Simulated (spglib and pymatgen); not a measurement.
A powder of ZnCu$_{2}$SiTe$_{4}$ is tetragonal.

Simulated powder pattern, Cu Kα, λ = 1.54184 Å (kinematic, ideal powder, no thermal factors, no anomalous dispersion; the 18 strongest lines at most, above 1 %, up to 2θ = 90°):

```json
[
 {"2θ (°)": "25.86", "I/Imax (%)": "100"},
 {"2θ (°)": "29.90", "I/Imax (%)": "7.2"},
 {"2θ (°)": "30.06", "I/Imax (%)": "3.5"},
 {"2θ (°)": "34.39", "I/Imax (%)": "1.6"},
 {"2θ (°)": "42.79", "I/Imax (%)": "23"},
 {"2θ (°)": "42.91", "I/Imax (%)": "45"},
 {"2θ (°)": "50.68", "I/Imax (%)": "30"},
 {"2θ (°)": "50.88", "I/Imax (%)": "15"},
 {"2θ (°)": "53.18", "I/Imax (%)": "2.8"},
 {"2θ (°)": "62.12", "I/Imax (%)": "7.1"},
 {"2θ (°)": "62.47", "I/Imax (%)": "3.5"},
 {"2θ (°)": "68.44", "I/Imax (%)": "5.9"},
 {"2θ (°)": "68.61", "I/Imax (%)": "12"},
 {"2θ (°)": "78.46", "I/Imax (%)": "14"},
 {"2θ (°)": "78.70", "I/Imax (%)": "6.9"},
 {"2θ (°)": "84.18", "I/Imax (%)": "6.6"},
 {"2θ (°)": "84.34", "I/Imax (%)": "3.3"},
 {"2θ (°)": "84.66", "I/Imax (%)": "3.2"}
]
```

Problem. Assign Miller indices and find the cell.

Solution. Centring I, a = 5.9771 Å, b = 5.9771 Å, c = 11.8928 Å, α = 90.00°, β = 90.00°, γ = 90.00°. Lines: 25.86° (112), 29.90° (200), 30.06° (004), 34.39° (211), 42.79° (220), 42.91° (204), 50.68° (312), 50.88° (116), 53.18° (224), 62.12° (400), 62.47° (008), 68.44° (332), 68.61° (316), 78.46° (424), 78.70° (228), 84.18° (512), 84.34° (336), 84.66° (1 1 10). The structure behind the pattern has space group I-42m (No. 121); the lines alone need not fix it.

Structure: Materials Project mp-1078498, relaxed with DFT. By spglib and pymatgen, symprec 0.01 Å.
